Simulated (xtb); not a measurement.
xtb input (GFN1-xTB):

```bash
xtb mol.xyz --gfn 1 --sp --chrg 1 --uhf 0
```
mol.xyz:
```
3

B     -0.00000000    -0.00000000    -0.81583074
N      0.00000000     0.00000000     0.38359459
H      0.00000000     0.00000000     1.39399155
```

Output:

```
-----------------------------------------------------------
     |                   =====================                   |
     |                           x T B                           |
     |                   =====================                   |
     |                         S. Grimme                         |
     |          Mulliken Center for Theoretical Chemistry        |
     |                    University of Bonn                     |
      -----------------------------------------------------------

   xtb is free software: you can redistribute it and/or modify it under
   the terms of the GNU Lesser General Public License as published by
   the Free Software Foundation, either version 3 of the License, or
   (at your option) any later version.

   xtb is distributed in the hope that it will be useful,
   but WITHOUT ANY WARRANTY; without even the implied warranty of
   MERCHANTABILITY or FITNESS FOR A PARTICULAR PURPOSE.  See the
   GNU Lesser General Public License for more details.

   Cite this work as:
   * C. Bannwarth, E. Caldeweyher, S. Ehlert, A. Hansen, P. Pracht,
     J. Seibert, S. Spicher, S. Grimme, WIREs Comput. Mol. Sci., 2020, 11,
     e01493. DOI: 10.1002/wcms.1493

   for GFN2-xTB:
   * C. Bannwarth, S. Ehlert and S. Grimme., J. Chem. Theory Comput., 2019,
     15, 1652-1671. DOI: 10.1021/acs.jctc.8b01176
   for GFN1-xTB:
   * S. Grimme, C. Bannwarth, P. Shushkov, J. Chem. Theory Comput., 2017,
     13, 1989-2009. DOI: 10.1021/acs.jctc.7b00118
   for GFN0-xTB:
   * P. Pracht, E. Caldeweyher, S. Ehlert, S. Grimme, ChemRxiv, 2019, preprint.
     DOI: 10.26434/chemrxiv.8326202.v1
   for GFN-FF:
   * S. Spicher and S. Grimme, Angew. Chem. Int. Ed., 2020, 59, 15665-15673.
     DOI: 10.1002/anie.202004239

   for ALPB and GBSA implicit solvation:
   * S. Ehlert, M. Stahn, S. Spicher, S. Grimme, J. Chem. Theory Comput.,
     2021, 17, 4250-4261. DOI: 10.1021/acs.jctc.1c00471

   for ddCOSMO and CPCM-X implicit solvation:
   * M. Stahn, S. Ehlert, S. Grimme, J. Phys. Chem. A,
     2023, XX, XXXX-XXXX. DOI: 10.1021/acs.jpca.3c04382

   for DFT-D4:
   * E. Caldeweyher, C. Bannwarth and S. Grimme, J. Chem. Phys., 2017,
     147, 034112. DOI: 10.1063/1.4993215
   * E. Caldeweyher, S. Ehlert, A. Hansen, H. Neugebauer, S. Spicher,
     C. Bannwarth and S. Grimme, J. Chem. Phys., 2019, 150, 154122.
     DOI: 10.1063/1.5090222
   * E. Caldeweyher, J.-M. Mewes, S. Ehlert and S. Grimme, Phys. Chem. Chem. Phys.
     2020, 22, 8499-8512. DOI: 10.1039/D0CP00502A

   for sTDA-xTB:
   * S. Grimme and C. Bannwarth, J. Chem. Phys., 2016, 145, 054103.
     DOI: 10.1063/1.4959605

   in the mass-spec context:
   * V. Asgeirsson, C. Bauer and S. Grimme, Chem. Sci., 2017, 8, 4879.
     DOI: 10.1039/c7sc00601b
   * J. Koopman and S. Grimme, ACS Omega 2019, 4, 12, 15120-15133.
     DOI: 10.1021/acsomega.9b02011

   for metadynamics refer to:
   * S. Grimme, J. Chem. Theory Comput., 2019, 155, 2847-2862
     DOI: 10.1021/acs.jctc.9b00143

   for SPH calculations refer to:
   * S. Spicher and S. Grimme, J. Chem. Theory Comput., 2021, 17, 1701-1714
     DOI: 10.1021/acs.jctc.0c01306

   for ONIOM refer to:
   * C. Plett, A. Katbashev, S. Ehlert, S. Grimme, M. Bursch,
     Phys. Chem. Chem. Phys., 2023, 25, 17860-17868. DOI: 10.1039/D3CP02178E

   for DIPRO refer to:
   * J. Kohn, N. Gildemeister, S. Grimme, D. Fazzi, A. Hansen,
     J. Chem. Phys., 2023, just accepted.

   for PTB refer to:
   * S. Grimme, M. Mueller, A. Hansen, J. Chem. Phys., 2023, 158, 124111.
     DOI: 10.1063/5.0137838

   with help from (in alphabetical order)
   P. Atkinson, C. Bannwarth, F. Bohle, G. Brandenburg, E. Caldeweyher
   M. Checinski, S. Dohm, S. Ehlert, S. Ehrlich, I. Gerasimov, C. Hölzer
   A. Katbashev, J. Kohn, J. Koopman, C. Lavigne, S. Lehtola, F. März, M. Müller,
   F. Musil, H. Neugebauer, J. Pisarek, C. Plett, P. Pracht, F. Pultar,
   J. Seibert, P. Shushkov, S. Spicher, M. Stahn, M. Steiner, T. Strunk,
   J. Stückrath, T. Rose, and J. Unsleber

   ID    Z sym.   atoms
    1    5 B      1
    2    7 N      2
    3    1 H      3

           -------------------------------------------------
          |                Calculation Setup                |
           -------------------------------------------------

           -------------------------------------------------
          |                 G F N 1 - x T B                 |
           -------------------------------------------------

        Reference                      10.1021/acs.jctc.7b00118
      * Hamiltonian:
        H0-scaling (s, p, d)           1.850000    2.250000    2.000000
        zeta-weighting                 0.000000
      * Dispersion:
        s8                             2.400000
        a1                             0.630000
        a2                             5.000000
        s9                             0.000000
      * Repulsion:
        kExp                           1.500000
        rExp                           1.000000
      * Coulomb:
        alpha                          2.000000
        third order                    atomic
        anisotropic                    false
      * Halogen bond correction:
        rad-scale                      1.300000
        damping                        0.440000

          ...................................................
          :                      SETUP                      :
          :.................................................:
          :  # basis functions                  10          :
          :  # atomic orbitals                  10          :
          :  # shells                            6          :
          :  # electrons                         8          :
          :  # halogen bonds                     0          :
          :  max. iterations                   250          :
          :  Hamiltonian                  GFN1-xTB          :
          :  restarted?                      false          :
          :  GBSA solvation                  false          :
          :  PC potential                    false          :
          :  electronic temp.          300.0000000     K    :
          :  accuracy                    1.0000000          :
          :  -> integral cutoff          0.2500000E+02      :
          :  -> integral neglect         0.1000000E-07      :
          :  -> SCF convergence          0.1000000E-05 Eh   :
          :  -> wf. convergence          0.2000000E-04 e    :
          :  Broyden damping             0.4000000          :
          :  net charge                          1          :
          :  unpaired electrons                  0          :
          ...................................................

 iter      E             dE          RMSdq      gap      omega  full diag
   1     -4.6040542 -0.460405E+01  0.808E+00    1.96       0.0  T
   2     -4.6015818  0.247238E-02  0.479E+00    1.45       1.0  T
   3     -4.5627507  0.388311E-01  0.395E+00    2.46       1.0  T
   4     -4.6103484 -0.475977E-01  0.324E-01    1.77       1.0  T
   5     -4.6107668 -0.418418E-03  0.979E-03    1.72       5.9  T
   6     -4.6107664  0.357014E-06  0.130E-02    1.72       4.4  T
   7     -4.6107670 -0.580060E-06  0.259E-03    1.71      22.3  T
   8     -4.6107671 -0.297313E-07  0.183E-04    1.71     316.2  T
   9     -4.6107671 -0.133796E-09  0.115E-07    1.71  100000.0  T

   *** convergence criteria satisfied after 9 iterations ***

         #    Occupation            Energy/Eh            Energy/eV
      -------------------------------------------------------------
         1        2.0000           -1.0784018             -29.3448
         2        2.0000           -0.9134956             -24.8575
         3        2.0000           -0.8049615             -21.9041
         4        2.0000           -0.8049615             -21.9041 (HOMO)
         5                         -0.7419538             -20.1896 (LUMO)
         6                         -0.5259293             -14.3113
         7                         -0.5259293             -14.3113
         8                         -0.3766880             -10.2502
         9                          0.0669737               1.8224
        10                          0.8459442              23.0193
      -------------------------------------------------------------
                  HL-Gap            0.0630078 Eh            1.7145 eV
             Fermi-level           -0.7731387 Eh          -21.0382 eV

 SCC (total)                   0 d,  0 h,  0 min,  0.003 sec
 SCC setup                      ...        0 min,  0.000 sec (  4.958%)
 Dispersion                     ...        0 min,  0.000 sec (  2.255%)
 classical contributions        ...        0 min,  0.000 sec (  1.060%)
 integral evaluation            ...        0 min,  0.001 sec ( 18.454%)
 iterations                     ...        0 min,  0.001 sec ( 44.510%)
 molecular gradient             ...        0 min,  0.001 sec ( 21.204%)
 printout                       ...        0 min,  0.000 sec (  6.949%)

         :::::::::::::::::::::::::::::::::::::::::::::::::::::
         ::                     SUMMARY                     ::
         :::::::::::::::::::::::::::::::::::::::::::::::::::::
         :: total energy              -4.493284761650 Eh    ::
         :: gradient norm              0.031934815353 Eh/a0 ::
         :: HOMO-LUMO gap              1.714528335547 eV    ::
         ::.................................................::
         :: SCC energy                -4.610767058880 Eh    ::
         :: -> electrostatic           0.165411997651 Eh    ::
         :: repulsion energy           0.117862901458 Eh    ::
         :: dispersion energy         -0.000380604229 Eh    ::
         :: halogen bond corr.         0.000000000000 Eh    ::
         :: add. restraining           0.000000000000 Eh    ::
         :: total charge               1.000000000000 e     ::
         :::::::::::::::::::::::::::::::::::::::::::::::::::::

           -------------------------------------------------
          |                Property Printout                |
           -------------------------------------------------

    * Orbital Energies and Occupations

         #    Occupation            Energy/Eh            Energy/eV
      -------------------------------------------------------------
         1        2.0000           -1.0784018             -29.3448
         2        2.0000           -0.9134956             -24.8575
         3        2.0000           -0.8049615             -21.9041
         4        2.0000           -0.8049615             -21.9041 (HOMO)
         5                         -0.7419538             -20.1896 (LUMO)
         6                         -0.5259293             -14.3113
         7                         -0.5259293             -14.3113
         8                         -0.3766880             -10.2502
         9                          0.0669737               1.8224
        10                          0.8459442              23.0193
      -------------------------------------------------------------
                  HL-Gap            0.0630078 Eh            1.7145 eV
             Fermi-level           -0.7731387 Eh          -21.0382 eV

  Mulliken/CM5 charges         n(s)   n(p)   n(d)
     1B     0.78748  0.78939   0.745  1.468  0.000
     2N    -0.20337 -0.39675   1.459  3.745  0.000
     3H     0.41589  0.60736   0.584  0.000  0.000

Wiberg/Mayer (AO) data.
largest (>0.10) Wiberg bond orders for each atom

 ---------------------------------------------------------------------------
     #   Z sym  total        # sym  WBO       # sym  WBO       # sym  WBO
 ---------------------------------------------------------------------------
     1   5 B    2.882 --     2 N    2.783
     2   7 N    3.509 --     1 B    2.783     3 H    0.726
     3   1 H    0.824 --     2 N    0.726
Note: The following floating-point exceptions are signalling: IEEE_DENORMAL
normal termination of xtb
 ---------------------------------------------------------------------------

Topologies differ in total number of bonds
Writing topology from bond orders to xtbtopo.mol

 dipole moment from electron density (au)
     X       Y       Z
   0.0000  -0.0000  -1.0254  total (Debye):    2.606

           -------------------------------------------------
          | TOTAL ENERGY               -4.493284761650 Eh   |
          | GRADIENT NORM               0.031934815353 Eh/α |
          | HOMO-LUMO GAP               1.714528335547 eV   |
           -------------------------------------------------

------------------------------------------------------------------------
------------------------------------------------------------------------
 total:
 SCF:
```
